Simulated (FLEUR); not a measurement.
Parameter sweep on GaRe (Pm-3m, 2 atoms in the cell)

```xyz
2
Lattice="3.1938 0.0000 0.0000 0.0000 3.1938 0.0000 0.0000 0.0000 3.1938" Properties=species:S:1:pos:R:3 pbc="T T T"
Ga     0.0000     0.0000     0.0000
Re     1.5969     1.5969     1.5969
```

Base run A: FLEUR with PBE, all-electron FLAPW (FLEUR), scalar-relativistic valence, self-consistent single point.

Its settings: Kmax = 4.1 1/bohr; GmaxXC = 12.3 1/bohr; xcFunctional = pbe; jspins = 1; l_soc = F; mode = gauss; fermiSmearingEnergy = 0.00999582 Htr; mesh (inpgen div1-3) = 8 8 8; inpgen gamma flag = true; Gmax = 12.3 1/bohr; numbands = 0; maxIterBroyd = 15; imix = Anderson; alpha = 0.05; precondParam = 0; minDistance = 1e-05 me/bohr^3; ctail = T; kcrel = 0; coretail_lmax = 0; theta = 0.

The starting cell was generated: these elements placed on a structure prototype, without a prior relaxation; it need not be a known phase or ordering of this composition. Spin polarisation is off. Values depend on the basis (sphere radii, cutoffs, local orbitals), which need not be converged.

ΔE is the total energy (no entropy term) per atom less that of run A. 

These are the values that this program gave, and no reference: the default basis lacks the next d shell.

| run | change | ΔE (meV/atom) | basis size |
|---|---|---|---|
| A | base | 0.00 | 280 |
| B | lattice scaled by 0.97 | -88.7 | 251 |
| C | lattice scaled by 0.97; Kmax: 4.1 1/bohr → 3.18 1/bohr; Gmax: 12.3 1/bohr → 9.5 1/bohr; GmaxXC: 12.3 1/bohr → 9.5 1/bohr | 100.5 | 136 |
| D | lattice scaled by 0.985 | -61.9 | 280 |
| E | lattice scaled by 0.985; Kmax: 4.1 1/bohr → 3.18 1/bohr; Gmax: 12.3 1/bohr → 9.5 1/bohr; GmaxXC: 12.3 1/bohr → 9.5 1/bohr | 129.1 | 136 |
| F | lattice scaled by 1.015 | 91.3 | 284 |
| G | lattice scaled by 1.015; Kmax: 4.1 1/bohr → 3.18 1/bohr; Gmax: 12.3 1/bohr → 9.5 1/bohr; GmaxXC: 12.3 1/bohr → 9.5 1/bohr | 283.8 | 136 |
| H | lattice scaled by 1.03 | 206.5 | 292 |
| I | lattice scaled by 1.03; Kmax: 4.1 1/bohr → 3.18 1/bohr; Gmax: 12.3 1/bohr → 9.5 1/bohr; GmaxXC: 12.3 1/bohr → 9.5 1/bohr | 400.0 | 140 |
| J | Kmax: 4.1 1/bohr → 3.18 1/bohr; Gmax: 12.3 1/bohr → 9.5 1/bohr; GmaxXC: 12.3 1/bohr → 9.5 1/bohr | 186.7 | 136 |

Run H against A: The total energy goes up by 206 meV/atom.

Run G against A: The total energy goes up by 284 meV/atom.
